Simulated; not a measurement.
The volume per atom in a series of structures.

Cell A: SO3 (Pna2₁), 48 atoms in the cell; this is a cell whose start was taken from, or built on, an entry of a structure database, and that this text hasn't matched to a measured one, k-point mesh 3×3×7 on the run's own vectors.
```xyz
48
Lattice="10.8121 0.0000 0.0000 0.0000 12.5271 0.0000 0.0000 0.0000 5.2408" Properties=species:S:1:pos:R:3 pbc="T T T"
S      1.3465     1.0622     1.0479
S      6.7526     5.2013     1.0479
S      9.4655    11.4649     3.6683
S      4.0595     7.3258     3.6683
S      3.2800    11.5944     0.2437
S      8.6861     7.1962     0.2437
S      7.5320     0.9326     2.8641
S      2.1260     5.3309     2.8641
S      3.8943     1.8684    -0.0432
S      9.3004     4.3952    -0.0432
S      6.9178    10.6587     2.5772
S      1.5117     8.1319     2.5772
O      0.0054     1.2978     0.6429
O      5.4114     4.9657     0.6429
O     10.8067    11.2293     3.2633
O      5.4007     7.5614     3.2633
O      1.8126     1.1075     2.3914
O      7.2187     5.1561     2.3914
O      8.9994    11.4196     5.0118
O      3.5934     7.3710     5.0118
O      1.7248    12.1336     0.3558
O      7.1308     6.6570     0.3558
O      9.0873     0.3935     2.9762
O      3.6813     5.8701     2.9762
O      3.2180    10.5141     4.5672
O      8.6241     8.2765     4.5672
O      7.5941     2.0130     1.9468
O      2.1880     4.2505     1.9468
O      3.8675    11.5331     1.5397
O      9.2736     7.2575     1.5397
O      6.9446     0.9940     4.1601
O      1.5385     5.2695     4.1601
O      3.9202     0.3164     4.6136
O      9.3262     5.9471     4.6136
O      6.8919    12.2107     1.9932
O      1.4859     6.5799     1.9932
O      4.5004     1.9097     1.2430
O      9.9064     4.3538     1.2430
O      6.3117    10.6174     3.8634
O      0.9056     8.1732     3.8634
O      4.2423     2.6898     4.0942
O      9.6483     3.5737     4.0942
O      6.5698     9.8373     1.4738
O      1.1638     8.9533     1.4738
O      2.2498     2.0371     0.0800
O      7.6558     4.2264     0.0800
O      8.5623    10.4900     2.7004
O      3.1562     8.3007     2.7004
```

Cell B: SO3 (P2₁/c), 16 atoms in the cell; this is a cell whose start was taken from, or built on, an entry of a structure database, and that this text hasn't matched to a measured one, k-point mesh 8×6×4 on the run's own vectors.
```yaml
crystal:
  lattice:
    - [0.00000, 4.11725, 0.00000]
    - [-6.22062, 0.00000, -0.02140]
    - [3.08211, 0.00000, 8.72877]
  atoms:
    - { symbol: S, position: [0.02868, 0.11572, 0.29316] }
    - { symbol: S, position: [0.52868, 0.38428, 0.20684] }
    - { symbol: S, position: [0.97132, 0.88428, 0.70684] }
    - { symbol: S, position: [0.47132, 0.61572, 0.79316] }
    - { symbol: O, position: [0.27803, 0.16431, 0.16766] }
    - { symbol: O, position: [0.77803, 0.33569, 0.33234] }
    - { symbol: O, position: [0.72197, 0.83569, 0.83234] }
    - { symbol: O, position: [0.22197, 0.66431, 0.66766] }
    - { symbol: O, position: [0.19381, 0.15291, 0.43437] }
    - { symbol: O, position: [0.69381, 0.34709, 0.06563] }
    - { symbol: O, position: [0.80619, 0.84709, 0.56563] }
    - { symbol: O, position: [0.30619, 0.65291, 0.93437] }
    - { symbol: O, position: [0.86430, 0.91273, 0.20566] }
    - { symbol: O, position: [0.36430, 0.58727, 0.29434] }
    - { symbol: O, position: [0.13570, 0.08727, 0.79434] }
    - { symbol: O, position: [0.63570, 0.41273, 0.70566] }
```

Computed with an electronic-structure code (plane waves, PAW), the program's default PAW set. Each column's cells are at rest at that level. The structures are the rest points that the relaxations reached, not proven lowest. Larger cells are relaxed from a start prepared with the learned potential CHGNet, on a coarser mesh till forces fall under 0.03 eV/Å, which some starts already meet. The meshes named are those of the closing points.

Values (Å³):

```tsv
system	PBE+D3(BJ)	r2SCAN+D4 (own geometry)
A	14.79	13.81
B	13.96	12.97
```

With PBE+D3(BJ) the value of A exceeds that of B by 0.83 Å³. With r2SCAN+D4 (own geometry) the value of A exceeds that of B by 0.84 Å³.

The program is a first-principles code.
